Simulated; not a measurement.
A thermal frame of Ge (diamond structure), cell Ge64, with the crystal as the starting point, held near 7 GPa [in the run: it stayed crystalline]. Calculation: PBE (plane waves, PAW).

* **plane-wave cutoff**: 420 eV
* **k-points**: Γ only
* **spin**: not polarised; no spin-orbit coupling

A check of the k-sampling: on the last frame of the same run a denser mesh moved the PBE forces by 0.053 eV/Å rms, the static pressure by -0.27 GPa and the free energy by -140 meV/atom.

```xyz
64
Lattice="11.1825 0.0000 0.0000 0.0000 11.1825 0.0000 0.0000 0.0000 11.1825" Properties=species:S:1:pos:R:3:forces:R:3 pbc="T T T"
Ge   -0.0123   -0.0361    2.5809  -0.103  -0.422   0.202
Ge    1.2434    4.2104    1.3877   0.257   0.029  -0.141
Ge    0.0279    2.7847   -0.1248  -0.607  -0.017  -0.076
Ge    1.4336    1.2048    4.0574   0.369  -0.399   0.440
Ge    2.7862    0.0011   -0.0618   0.067   0.048   0.169
Ge    4.3789    4.1048    4.0923  -0.926   0.683  -0.966
Ge    2.7052    2.8143    2.7471   1.013  -0.127   0.093
Ge    4.2440    1.2816    1.4767  -0.715   0.741  -0.577
Ge   -0.1341   -0.0382    8.4136  -0.148  -1.211  -0.308
Ge    1.6645    4.1453    6.7740  -1.060  -1.109  -0.525
Ge    0.0654    2.5848    5.4523   0.236   0.926   0.618
Ge    1.2975    1.2815    9.6452   1.265   1.083   0.589
Ge    2.7487   -0.2776    5.6714   0.540   0.987  -1.448
Ge    4.1307    3.9304    9.9997   0.266  -0.038  -0.983
Ge    2.8488    2.7363    8.3000  -0.402  -0.419   0.753
Ge    4.1616    1.2647    6.9696   0.026  -0.526  -0.150
Ge   -0.2239    5.4474    2.8663   0.288  -0.086   0.147
Ge    1.4624    9.6684    1.3276  -0.102   0.127  -0.259
Ge    0.0377    8.2062   -0.0325   0.708  -0.521   0.645
Ge    1.3062    6.9863    3.9873   0.226  -0.874   1.144
Ge    2.7051    5.4993   -0.1305  -0.318  -0.073   0.756
Ge    4.1520    9.4460    4.1908   0.747   1.312   0.707
Ge    2.8740    8.2355    2.6917  -0.873  -0.139  -0.673
Ge    4.1507    6.8582    1.2243   0.477   0.135  -0.022
Ge    0.1283    5.3563    8.1217  -0.207   0.698   0.782
Ge    1.2689    9.7067    7.0168  -0.829   0.194   0.015
Ge   -0.0425    8.3563    5.5318  -0.302  -0.095  -0.692
Ge    1.4029    6.8962    9.5927  -0.518  -0.447   0.069
Ge    2.9565    5.5759    5.4182  -0.055   1.005  -0.528
Ge    4.0796    9.7296    9.6932  -0.352   0.825  -0.374
Ge    2.7440    8.3609    8.2576   0.183  -0.156   0.357
Ge    4.2073    6.8941    7.0728   0.549  -0.099  -0.684
Ge    5.5877   -0.2048    2.7488  -1.489  -0.436   0.962
Ge    7.1497    4.0998    1.3175  -0.579  -0.265   0.467
Ge    5.7213    2.6112    0.0023   0.140  -0.370   0.504
Ge    6.8497    1.1685    4.1637   0.341   0.843   0.434
Ge    8.3875   -0.1620   -0.0468   0.103  -0.128  -0.748
Ge    9.5721    3.9235    4.1926   1.143   0.559   1.048
Ge    8.3275    2.5314    2.8174  -0.661  -0.007  -1.012
Ge    9.7078    1.3643    1.2025   0.561   0.005   0.519
Ge    5.5959   -0.0821    8.4116  -0.091  -0.591  -0.920
Ge    6.7905    4.1808    6.9338   0.710  -0.114   0.136
Ge    5.5199    2.6708    5.5638   0.343  -0.402  -0.262
Ge    7.0745    1.2467    9.6483   0.048   0.454   0.799
Ge    8.3808    0.0984    5.6363   0.480  -1.027  -0.079
Ge    9.7935    4.2322    9.6878   0.437  -0.686  -0.604
Ge    8.3079    2.8292    8.3069   0.168   0.525   0.169
Ge    9.8128    1.4516    7.0638  -0.244   0.166  -0.776
Ge    5.7221    5.6426    2.6408   0.000  -0.988   0.091
Ge    6.8394    9.7382    1.2490   0.439  -0.793  -0.356
Ge    5.4521    8.3671   -0.2229   0.753  -0.872   0.858
Ge    7.0820    6.9047    4.2125  -0.067   0.400  -0.971
Ge    8.4192    5.5393   -0.1001   0.269   1.092   0.638
Ge    9.7359    9.8218    4.1007   0.188   0.537   0.488
Ge    8.2966    8.4662    2.7345  -0.064  -0.394   0.072
Ge    9.7355    6.9577    1.4923  -0.375   0.028  -0.963
Ge    5.5075    5.3990    8.5534  -0.973  -0.107  -0.398
Ge    7.0726    9.6811    7.0089  -0.098   0.612  -0.214
Ge    5.7246    8.2664    5.5862  -0.658  -0.304   0.799
Ge    6.9300    6.8748    9.6995   0.409   0.403   0.357
Ge    8.3878    5.5396    5.6240  -0.520  -1.257  -0.342
Ge    9.8584    9.5427    9.7976  -1.069   0.505  -0.262
Ge    8.4399    8.1845    8.3069  -0.106   0.342   0.632
Ge    9.8216    6.8373    6.9325   0.763   0.236  -0.146
```

### Question
At which temperature was this frame sampled?
(A) 100 K
(B) 280 K
(C) 160 K
(D) 60 K

### Answer
B, 280 K. The rms force component is 0.60 eV/Å.
